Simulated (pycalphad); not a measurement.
# Phase fractions of Al-8.867Cu-1.567Mg (wt.%)

Source of the numbers: pycalphad with the COST 507 light-alloy database (1999); pressure 1 atm. These are 1990s assessments: newer ones move some temperatures and phases. Phase fractions are per mole of atoms. Kinetics are ignored, which matters at the lower temperatures.

```json
[
 {"T (K)": "940", "LIQUID": "1.000", "FCC_A1": "-", "ALCU_THETA": "-", "SPHASE": "-"},
 {"T (K)": "900", "LIQUID": "0.937", "FCC_A1": "0.063", "ALCU_THETA": "-", "SPHASE": "-"},
 {"T (K)": "860", "LIQUID": "0.341", "FCC_A1": "0.659", "ALCU_THETA": "-", "SPHASE": "-"},
 {"T (K)": "820", "LIQUID": "(withheld)", "FCC_A1": "(withheld)", "ALCU_THETA": "-", "SPHASE": "-"},
 {"T (K)": "780", "LIQUID": "-", "FCC_A1": "0.944", "ALCU_THETA": "0.056", "SPHASE": "-"},
 {"T (K)": "740", "LIQUID": "-", "FCC_A1": "0.922", "ALCU_THETA": "0.078", "SPHASE": "-"},
 {"T (K)": "700", "LIQUID": "-", "FCC_A1": "0.906", "ALCU_THETA": "0.087", "SPHASE": "0.007"},
 {"T (K)": "660", "LIQUID": "-", "FCC_A1": "0.891", "ALCU_THETA": "0.084", "SPHASE": "0.025"},
 {"T (K)": "620", "LIQUID": "-", "FCC_A1": "0.881", "ALCU_THETA": "0.080", "SPHASE": "0.039"},
 {"T (K)": "580", "LIQUID": "-", "FCC_A1": "0.875", "ALCU_THETA": "0.076", "SPHASE": "0.050"},
 {"T (K)": "540", "LIQUID": "-", "FCC_A1": "(withheld)", "ALCU_THETA": "(withheld)", "SPHASE": "(withheld)"},
 {"T (K)": "500", "LIQUID": "-", "FCC_A1": "0.867", "ALCU_THETA": "0.069", "SPHASE": "0.063"},
 {"T (K)": "460", "LIQUID": "-", "FCC_A1": "0.865", "ALCU_THETA": "0.067", "SPHASE": "0.068"},
 {"T (K)": "420", "LIQUID": "-", "FCC_A1": "0.864", "ALCU_THETA": "0.066", "SPHASE": "0.070"},
 {"T (K)": "380", "LIQUID": "-", "FCC_A1": "0.863", "ALCU_THETA": "0.065", "SPHASE": "0.072"}
]
```

Q: What belongs in the gaps?

A: 
- 820, LIQUID: 0.164
- 820, FCC_A1: 0.836
- 540, FCC_A1: 0.870
- 540, ALCU_THETA: 0.072
- 540, SPHASE: 0.058

Database names, with the compositions (at.%) that they take in these runs: ALCU_THETA: Al 67 Cu 32; SPHASE: Al 50 Cu 25 Mg 25. FCC_A1 is fcc.
